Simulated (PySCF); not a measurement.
Si(AsH2)(F)2(Me) (CH5AsF2Si), SMILES [AsH2][Si](C)(F)F. Atoms are numbered in the order given.

```xyz
10

C      1.5391    -1.7981     0.0000
Si    -0.0657    -0.8633     0.0000
F     -0.9325    -1.3141    -1.2993
F     -0.9325    -1.3141     1.2993
As     0.0208     1.5015     0.0000
H      2.1336    -1.5491    -0.8927
H      1.3463    -2.8833     0.0000
H      2.1336    -1.5491     0.8927
H      1.0850     1.4805     1.1014
H      1.0850     1.4805    -1.1014
```

Coordinates come from a B3LYP-D3(BJ)/def2-SVP optimisation. This is a generated structure with no PubChem entry under its InChIKey; it may be hypothetical.

Two levels are set side by side: PBE/pcSseg-1 (PySCF) and PBE0/pcSseg-1 (PySCF). GIAO shifts against AsH3 (⁷⁵As), CFCl3 (¹⁹F), TMS (²⁹Si), TMS (¹H), TMS (¹³C) at the same level; non-relativistic, no solvent, atoms listed together averaged. Differences are taken from unrounded values.

```tsv
quantity	PBE0	PBE	PBE minus PBE0
δ(¹³C) of C1 (ppm)	8.4	9.3	0.9
δ(²⁹Si) of Si2 (ppm)	37.4	39.9	2.5
δ(¹⁹F) of F3, F4 (ppm)	-133.9	-146.7	-12.8
δ(⁷⁵As) of As5 (ppm)	-15.5	-3.3	12.2
δ(¹H) of H9, H10 (ppm)	2.22	2.17	-0.05
```

Rough cost on one machine, each run with all the roots and properties that it gave: PBE0 against PBE within a factor of 2.
